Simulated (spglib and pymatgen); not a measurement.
## Na3Mn2SbO6 in C2/m

Space group C2/m (No. 12); a = 5.569 Å, b = 9.619 Å, c = 5.787 Å, α = 90.00°, β = 108.98°, γ = 90.00°

```json
[
 {"atom": "Na", "site": "2d", "symmetry": "2/m", "x": "0.0000", "y": "0.5000", "z": "0.5000"},
 {"atom": "Na", "site": "4h", "symmetry": "2", "x": "0.5000", "y": "0.3287", "z": "0.5000"},
 {"atom": "Mn", "site": "4g", "symmetry": "2", "x": "0.0000", "y": "0.3338", "z": "0.0000"},
 {"atom": "Sb", "site": "2a", "symmetry": "2/m", "x": "0.0000", "y": "0.0000", "z": "0.0000"},
 {"atom": "O", "site": "4i", "symmetry": "m", "x": "0.2642", "y": "0.5000", "z": "0.2055"},
 {"atom": "O", "site": "8j", "symmetry": "1", "x": "0.2223", "y": "0.1531", "z": "0.2092"}
]
```

Task: Do the factor-group analysis of the Γ-point phonons.

Result: Point group 2/m, 12 atoms in the primitive cell, 36 modes. Γ = 7Ag + 8Bg + 8Au + 13Bu. Acoustic: Au + 2Bu. IR active: 7Au + 11Bu. Raman active: 7Ag + 8Bg. Silent: none. (Labels as in phonopy's character tables, standard setting.)

Structure: Materials Project mp-985626, relaxed with DFT. By spglib and pymatgen, symprec 0.01 Å.
